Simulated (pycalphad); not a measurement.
Source of the numbers: pycalphad with the COST 507 light-alloy database (1999); pressure 1 atm. No gas phase is included, though pure Al would boil below 2577 °C. The database dates from 1999; later assessments differ in places, in temperatures and in the compounds included. Phase fractions are per mole of atoms. Kinetics are ignored, which matters at the lower temperatures.

Give the equilibrium state of W-11.22Al (at.%) at 2577 °C.


```
T = 2850.00 K, P = 101325 Pa, N = 1 mol of atoms
G = -200436 J/mol, H = 78734 J/mol, S = 97.95 J/(mol K)  (SER reference)
chemical potentials (J/mol): W -197874, Al -220707
phase             fraction       x(W)      x(Al)
BCC_A2              0.8898     0.9498     0.0502
LIQUID              0.1102     0.3875     0.6125
```

Give the equilibrium state of W-11.22Al (at.%) at 777 °C.


```
T = 1050.00 K, P = 101325 Pa, N = 1 mol of atoms
G = -50100 J/mol, H = 18838 J/mol, S = 65.65 J/(mol K)  (SER reference)
chemical potentials (J/mol): W -49260, Al -56744
phase             fraction       x(W)      x(Al)
BCC_A2              0.9601     0.9164     0.0836
AL4W                0.0399     0.2000     0.8000
```

Database names, with the compositions (at.%) that they take in these runs: AL4W: Al 80 W 20. BCC_A2 is bcc.
